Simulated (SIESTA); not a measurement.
**Convergence series on NbPb3 (Pm-3m, 4 atoms in the cell)**

```yaml
crystal:
  lattice:
    - [4.73318, 0.00000, 0.00000]
    - [0.00000, 4.73318, 0.00000]
    - [0.00000, 0.00000, 4.73318]
  atoms:
    - { symbol: Pb, position: [0.00000, 0.50000, 0.50000] }
    - { symbol: Pb, position: [0.50000, 0.50000, 0.00000] }
    - { symbol: Pb, position: [0.50000, 0.00000, 0.50000] }
    - { symbol: Nb, position: [0.00000, 0.00000, 0.00000] }
```

Level of theory: SIESTA with GGA PBE, numerical atomic orbitals DZP, PseudoDojo PBE standard norm-conserving potentials (rewritten from UPF to PSML).

The starting cell was generated: these elements placed on a structure prototype, without a prior relaxation; it need not be a known phase or ordering of this composition. Spin polarisation is off. Values carry the incompleteness of an atom-centred basis.

Held fixed: XC.functional = GGA; XC.authors = PBE; potentials = PseudoDojo PBE standard; PAO.BasisSize = DZP; PAO.EnergyShift = 0.01 Ry; kgrid.MonkhorstPack = 9 9 9 shifted by 0.5 0.5 0.5; OccupationFunction = FD; ElectronicTemperature = 100 meV; MaxSCFIterations = 150; SCF.Mixer.Method = Pulay; SCF.Mixer.Weight = 0.2; SCF.Mixer.History = 6; SCF.DM.Tolerance = 1.0E-04.

ΔF is the free energy per atom less that of the last row (800 Ry).

The series runs over MeshCutoff = 75 Ry; 100 Ry; 150 Ry; 200 Ry; 250 Ry; 300 Ry; 400 Ry; 600 Ry; 800 Ry.

### Question
From which setting on does the energy stay within 5 meV/atom of the last one?

### Answer
From MeshCutoff = 200 Ry on; the one before it is off by 5.7 meV/atom.

```json
[
 {"MeshCutoff": "75 Ry", "ΔF (meV/atom)": "-14.5", "pressure (GPa)": "1.12", "rough core time (s)": "40"},
 {"MeshCutoff": "100 Ry", "ΔF (meV/atom)": "-14.5", "pressure (GPa)": "1.12", "rough core time (s)": "30"},
 {"MeshCutoff": "150 Ry", "ΔF (meV/atom)": "-5.7", "pressure (GPa)": "0.85", "rough core time (s)": "40"},
 {"MeshCutoff": "200 Ry", "ΔF (meV/atom)": "-1.14", "pressure (GPa)": "1.07", "rough core time (s)": "50"},
 {"MeshCutoff": "250 Ry", "ΔF (meV/atom)": "-1.14", "pressure (GPa)": "1.07", "rough core time (s)": "50"},
 {"MeshCutoff": "300 Ry", "ΔF (meV/atom)": "-0.89", "pressure (GPa)": "0.96", "rough core time (s)": "60"},
 {"MeshCutoff": "400 Ry", "ΔF (meV/atom)": "-0.32", "pressure (GPa)": "0.94", "rough core time (s)": "60"},
 {"MeshCutoff": "600 Ry", "ΔF (meV/atom)": "-0.11", "pressure (GPa)": "1.00", "rough core time (s)": "100"},
 {"MeshCutoff": "800 Ry", "ΔF (meV/atom)": "0.00", "pressure (GPa)": "0.95", "rough core time (s)": "200"}
]
```
